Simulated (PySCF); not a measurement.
Gas-phase reaction: InH + CH2 ⇌ InCH3

Method: PySCF energies (xtb for GFN2) plus ideal-gas RRHO corrections (1 bar). † marks an energy on the PBE0/def2-TZVP geometry and frequencies; other levels use their own. MP2 and CCSD(T) freeze the core. Open shells (unrestricted): CH2 (multiplicity 3); the rest are closed-shell singlets. GFN2 has no spin-polarisation term. In: scalar-relativistic def2 core potential, no spin-orbit coupling. InH, InCH3: computed as isolated molecules; such fragments, hydroxides, amides, oligomers or adducts are transient or little studied in the gas. MP2 isn't extrapolated to the basis-set limit. CCSD(T) isn't extrapolated to the basis-set limit.

GFN2-xTB gives ΔH°(298 K) = -515 kJ.

Q: What do MP2/def2-TZVPP†, ωB97X-V/def2-TZVP†, CCSD(T)/def2-TZVPP† give?

A: MP2/def2-TZVPP†: -447 kJ; ωB97X-V/def2-TZVP†: -442 kJ; CCSD(T)/def2-TZVPP†: -427 kJ. For scale, ΔH°(298 K) is -515 kJ at this level, -436 kJ at ωB97M-V/def2-TZVP†, and runs from -515 to -278 kJ over the 18 levels computed († marks an energy on the PBE0/def2-TZVP geometry).
